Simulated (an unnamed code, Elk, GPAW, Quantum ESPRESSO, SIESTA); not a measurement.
## Code comparison for YN (P1, 2 atoms in the cell)

Self-consistent single point.

```yaml
crystal:
  lattice:
    - [0.00000, 2.44000, 2.44000]
    - [2.44000, 0.00000, 2.44000]
    - [2.44000, 2.44000, 0.00000]
  atoms:
    - { symbol: Y, position: [0.98261, 0.00227, 0.01070] }
    - { symbol: N, position: [0.51739, 0.49773, 0.48930] }
```

Shared settings, as the unnamed code writes them: kpoints.mp_grid.grid = 8 8 8; scf.occupations.method = fermi_dirac; scf.occupations.width = 0.05 eV. Potentials and cutoffs stand in the table.

```csv
code,model,pressure (GPa),largest force (eV/Å),gap on the mesh (eV),cutoff
GPAW,"PBE, GPAW PAW datasets PBE (gpaw-data 1.0.1)",–,0.189,0.485,900 eV
unnamed code,"PBE, default PAW files",2.68,0.196,0.472,default
SIESTA,"GGA PBE, numerical atomic orbitals DZP, PseudoDojo PBE standard norm-conserving potentials (rewritten from UPF to PSML)",2.49,0.262,0.389,grid 300 Ry
Quantum ESPRESSO,"PBE, SSSP 1.1.2 efficiency (PBE) pseudopotentials",2.71,0.193,0.474,45 Ry
Elk,"PBE, all-electron FP-LAPW, Elk's shipped species files, default APW+lo basis",–,–,0.474,default
```

A dash marks a value that a program does not give, or that is left out as unsure.

Gaps are read on the mesh.

The spread over the programs that give each value: pressure within 0.22 GPa; largest force within 0.073 eV/Å; gap on the mesh within 0.096 eV.

SIESTA uses small atom-centred bases, whose incompleteness enters pressures, forces and empty levels differently from a plane-wave cutoff. Elk treats all electrons, but the usual bases taken here (sphere radii, linearisation, local orbitals, empty states) were not tested for convergence, so the values are no reference for the others. The unnamed code's pressure is given at a fixed set of plane waves, as the other plane-wave codes print theirs; with its correction for the finite basis it is 2.97 GPa (the shift of 0.29 GPa shows how far the cutoff is from converged). The pressure of GPAW is left out: its cutoff lies under the one at which its stress was checked.

On the base mesh (7 7 7) the same programs gave: the unnamed code pressure 2.70 GPa, gap on the mesh 0.540 eV; Quantum ESPRESSO pressure 2.73 GPa, gap on the mesh 0.542 eV; GPAW gap on the mesh 0.555 eV; Elk gap on the mesh 0.539 eV; SIESTA pressure 2.52 GPa, gap on the mesh 0.453 eV.

The values differ from the base mesh's, so the mesh still matters here: the table compares the programs at equal settings.

The starting cell has typed, rounded lattice constants, without a prior relaxation at this level. Its atoms were displaced at random from the sites of space group no. 225.

Keys are those of the unnamed code.
